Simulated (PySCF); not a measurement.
Gas-phase reaction: Ga(CH3)3 → GaH3 + C3H4 (allene) + 2 H

Energies from PySCF, thermal terms from the rigid-rotor harmonic-oscillator model, ideal gas at 1 bar. † marks an energy on the PBE0/def2-TZVP geometry and frequencies; other levels use their own. CCSD(T) freezes the core. 6-31G* has spherical d functions here. Open shells (unrestricted): H (multiplicity 2); the rest are closed-shell singlets. B3LYP is the form with VWN-RPA correlation. Ga: all electrons, no relativistic terms. GaH3: computed as isolated molecules; such fragments, hydroxides, amides, oligomers or adducts are transient or little studied in the gas. CCSD(T) isn't extrapolated to the basis-set limit.

CCSD(T)/def2-SVP† gives ΔH°(298 K) = 741 kJ.

### Question
What do PBE0/def2-QZVP†, PBE/def2-SVP, B3LYP/6-31G* give?

### Answer
PBE0/def2-QZVP†: 773 kJ; PBE/def2-SVP: 745 kJ; B3LYP/6-31G*: 759 kJ. For scale, ΔH°(298 K) is 741 kJ at this level, 775 kJ at ωB97M-V/def2-TZVP†, and runs from 627 to 840 kJ over the 18 levels computed.
